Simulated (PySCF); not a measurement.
Cl2GeH, charge +1, multiplicity 1. Atoms are numbered in the order given.

```xyz
4

Cl     0.0000     1.7524     0.5429
Ge     0.0000     0.0000    -0.5134
Cl     0.0000    -1.7524     0.5429
H      0.0000     0.0000    -2.0325
```
Charge +1, spin multiplicity 1.

Geometry optimised at r2SCAN-D4/def2-TZVP. The spin state was assumed, not searched. The isomer is the one that the SMILES or the coordinates give; other isomers of the formula were not compared.

All values below come from PySCF with M06-2X/def2-TZVPD.

Symmetry labels are those of the subgroup C2v that the program uses (full group C2v).

Question: List the valence orbital energies around the gap with their symmetry. (An estimate is asked for; the answer gives what the named calculation found.)

Answer: 
| orbital | symmetry | energy (eV) |
|---|---|---|
| HOMO−7 | B2 | -31.46 |
| HOMO−6 | A1 | -23.17 |
| HOMO−5 | A1 | -19.37 |
| HOMO−4 | B2 | -19.17 |
| HOMO−3 | B1 | -17.91 |
| HOMO−2 | A1 | -17.09 |
| HOMO−1 | A2 | -17.07 |
| HOMO | B2 | -16.91 |
| LUMO | B1 | -8.19 |
| LUMO+1 | A1 | -6.80 |
| LUMO+2 | B2 | -4.44 |
| LUMO+3 | A1 | -3.83 |
